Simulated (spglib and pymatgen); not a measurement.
Simulated powder pattern, Cu Kα1, λ = 1.54056 Å (kinematic, ideal powder, no thermal factors, no anomalous dispersion; the 14 strongest lines at most, above 1 %, up to 2θ = 90°):

| 2θ (°) | I/Imax (%) |
|---|---|
| 23.85 | 100 |
| 33.30 | 14 |
| 33.59 | 69 |
| 36.26 | 14 |
| 43.43 | 32 |
| 44.03 | 23 |
| 44.05 | 40 |
| 57.12 | 31 |
| 57.61 | 30 |
| 57.62 | 24 |
| 60.17 | 16 |
| 69.22 | 14 |
| 69.25 | 21 |
| 70.58 | 12 |

### Question
Pick the candidate that matches the pattern.
A) Mg3Si2H4O9, P31m (No. 157), a = b = 5.3714 Å, c = 7.3776 Å, α = β = 90.00°, γ = 120.00°
B) CaAl2SiO6, Cc (No. 9), a = 9.7516 Å, b = 8.7187 Å, c = 5.3247 Å, α = γ = 90.00°, β = 106.03°
C) AlSiHO4, P2₁/c (No. 14), a = 7.0736 Å, b = 4.4073 Å, c = 9.2888 Å, α = γ = 90.00°, β = 129.93°
D) Mg3Si4H2O12, P-1 (No. 2), a = 5.3283 Å, b = 5.3413 Å, c = 9.6234 Å, α = 79.82°, β = 84.10°, γ = 60.14°

### Answer
C, AlSiHO4, P2₁/c (No. 14), a = 7.0736 Å, b = 4.4073 Å, c = 9.2888 Å, α = γ = 90.00°, β = 129.93°

Other candidates: Mg3Si4H2O12, DFT-relaxed, Materials Project mp-696497; Mg3Si2H4O9, DFT-relaxed, Materials Project mp-23764; CaAl2SiO6, DFT-relaxed, Materials Project mp-1019587.

Structure: Materials Project mp-643829, relaxed with DFT. By spglib and pymatgen, symprec 0.01 Å.
